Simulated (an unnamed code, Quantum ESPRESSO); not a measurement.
A Quantum ESPRESSO input for a self-consistent single point of BaPdO3 (P1, 5 atoms in the cell) (DFT, PBEsol, plane waves, GBRV 1.5 ultrasoft (PBESOL) pseudopotentials):

```fortran
&CONTROL
 calculation = 'scf'
 prefix = 'run'
 outdir = './work'
 pseudo_dir = './'
 tprnfor = .true.
 tstress = .true.
/
&SYSTEM
 ibrav = 0
 nat = 5
 ntyp = 3
 ecutwfc = 40
 ecutrho = 320
 occupations = 'smearing'
 smearing = 'gaussian'
 degauss = 0.0073499
/
&ELECTRONS
 conv_thr = 1.0d-9
/
ATOMIC_SPECIES
Ba   137.3270  ba_pbesol_v1.uspp.F.UPF
Pd   106.4200  pd_pbesol_v1.4.uspp.F.UPF
O     15.9990  o_pbesol_v1.2.uspp.F.UPF
ATOMIC_POSITIONS {crystal}
Ba    0.008948000    0.004581000    0.002606000
Pd    0.495647000    0.495610000    0.500159000
O    -0.001147000    0.496579000    0.489561000
O     0.498574000    0.005540000    0.504097000
O     0.497978000    0.497689000    0.003576000
K_POINTS {automatic}
5 5 5  0 0 0
CELL_PARAMETERS {angstrom}
   4.128270000     0.000000000     0.000000000
   0.000000000     4.128270000     0.000000000
   0.000000000     0.000000000     4.128270000
```

**Question.** Give the unnamed-code input for the same structure, mesh, smearing and functional.

**Answer.** One input that does it (others would too):

Input for the unnamed code:
```yaml
# BaPdO3
crystal:
  lattice:
    - [4.128270, 0.000000, 0.000000]
    - [0.000000, 4.128270, 0.000000]
    - [0.000000, 0.000000, 4.128270]
  atoms:
    - { symbol: Ba, position: [0.008948, 0.004581, 0.002606] }
    - { symbol: Pd, position: [0.495647, 0.495610, 0.500159] }
    - { symbol: O, position: [-0.001147, 0.496579, 0.489561] }
    - { symbol: O, position: [0.498574, 0.005540, 0.504097] }
    - { symbol: O, position: [0.497978, 0.497689, 0.003576] }
kpoints:
  mp_grid: { grid: [5, 5, 5] }
hamiltonian:
  xc: pbesol
  pseudopotentials: { paw: { folder: ./paw }, kind: paw }
scf:
  occupations: { method: gaussian, width: 0.1 }
output:
  forces: true
  eigenvalues: true
  stress: true
```

Basis, cutoffs, solver keys and any potentials are the target program's own. This input uses DFT, PBEsol, plane waves, PAW files made with PBE.

The starting cell comes from a database of computed structures (which also holds hypothetical and non-ambient phases and stackings), without a prior relaxation at this level. Its atoms were displaced at random from the sites of space group no. 221.
